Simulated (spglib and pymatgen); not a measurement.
```cif
data_Ce4Se12Yb4
_chemical_formula_sum 'Yb4 Ce4 Se12'
_space_group_name_H-M_alt 'Cmcm'
_space_group_IT_number 63
_space_group_name_Hall '-C 2c 2'
_cell_length_a 4.03571
_cell_length_b 13.87430
_cell_length_c 9.66128
_cell_angle_alpha 90.000
_cell_angle_beta 90.000
_cell_angle_gamma 90.000
loop_
_space_group_symop_operation_xyz
  'x, y, z'
  '-x, -y, -z'
  '-x, -y, z+1/2'
  'x, y, -z+1/2'
  'x, -y, -z'
  '-x, y, z'
  '-x, y, -z+1/2'
  'x, -y, z+1/2'
  'x+1/2, y+1/2, z'
  '-x+1/2, -y+1/2, -z'
  '-x+1/2, -y+1/2, z+1/2'
  'x+1/2, y+1/2, -z+1/2'
  'x+1/2, -y+1/2, -z'
  '-x+1/2, y+1/2, z'
  '-x+1/2, y+1/2, -z+1/2'
  'x+1/2, -y+1/2, z+1/2'
loop_
_atom_site_label
_atom_site_type_symbol
_atom_site_symmetry_multiplicity
_atom_site_Wyckoff_symbol
_atom_site_fract_x
_atom_site_fract_y
_atom_site_fract_z
_atom_site_occupancy
Yb1 Yb 4 a 0.00000 0.00000 0.00000 1
Ce1 Ce 4 c 0.00000 0.24866 0.75000 1
Se1 Se 4 c 0.00000 0.10594 0.25000 1
Se2 Se 8 f 0.00000 0.35031 0.07014 1
```

Decompose the zone-centre vibrations into irreducible representations and say which are IR or Raman active.

Point group mmm, 10 atoms in the primitive cell, 30 modes. Γ = 4Ag + 3B1g + B2g + 4B3g + 2Au + 6B1u + 6B2u + 4B3u. Acoustic: B1u + B2u + B3u. IR active: 5B1u + 5B2u + 3B3u. Raman active: 4Ag + 3B1g + B2g + 4B3g. Silent: 2Au. (Labels as in phonopy's character tables, standard setting.)

Coordinates from mp-20764 of the Materials Project (computed, not measured). (spglib and pymatgen; tolerance 0.01 Å.)
